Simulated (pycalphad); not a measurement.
An equivalent pycalphad script:

```python
from pycalphad import Database, equilibrium, calculate, variables as v
import numpy as np
db = Database('COST507.tdb')
comps = ['ZN', 'CU', 'VA']
phases = ['BCC_B2', 'CUZN_GAMMA', 'FCC_A1', 'HCP_A3', 'HCP_ZN', 'LIQUID']
eq = equilibrium(db, comps, phases, {v.X('CU'): 0.005, v.T: np.arange(850, 299, -25), v.P: 101325, v.N: 1}, output=['HM', 'SM'])
```

All values are pycalphad results on the COST 507 light-alloy database (1999) (1 atm), not direct measurements. The database dates from 1999; later assessments differ in places, in temperatures and in the compounds included. Amounts are mole fractions of atoms. Kinetics are ignored, which matters at the lower temperatures.

Results at three of the temperatures:

```
T = 775.00 K, P = 101325 Pa, N = 1 mol of atoms
G = -40429 J/mol, H = 20537 J/mol, S = 78.67 J/(mol K)  (SER reference)
chemical potentials (J/mol): Zn -40200, Cu -85874
phase             fraction      x(Zn)      x(Cu)
LIQUID              1.0000     0.9950     0.0050
```

```
T = 650.00 K, P = 101325 Pa, N = 1 mol of atoms
G = -31379 J/mol, H = 9467 J/mol, S = 62.84 J/(mol K)  (SER reference)
chemical potentials (J/mol): Zn -31162, Cu -74606
phase             fraction      x(Zn)      x(Cu)
HCP_ZN              1.0000     0.9950     0.0050
```

```
T = 325.00 K, P = 101325 Pa, N = 1 mol of atoms
G = -13726 J/mol, H = 559 J/mol, S = 43.96 J/(mol K)  (SER reference)
chemical potentials (J/mol): Zn -13563, Cu -46242
phase             fraction      x(Zn)      x(Cu)
HCP_ZN              0.9748     0.9988     0.0012
HCP_A3              0.0252     0.8471     0.1529
```

Changes of the phase set, refined by bisection:

```tsv
T (°C)	phases above	phases below
420.2	LIQUID	HCP_ZN + LIQUID
420.1	HCP_ZN + LIQUID	HCP_ZN
173.5	HCP_ZN	HCP_A3 + HCP_ZN
```

HCP_A3 is hcp; HCP_ZN is hcp (Zn). In Cu-Zn the hcp model also describes the ε phase near CuZn₄.
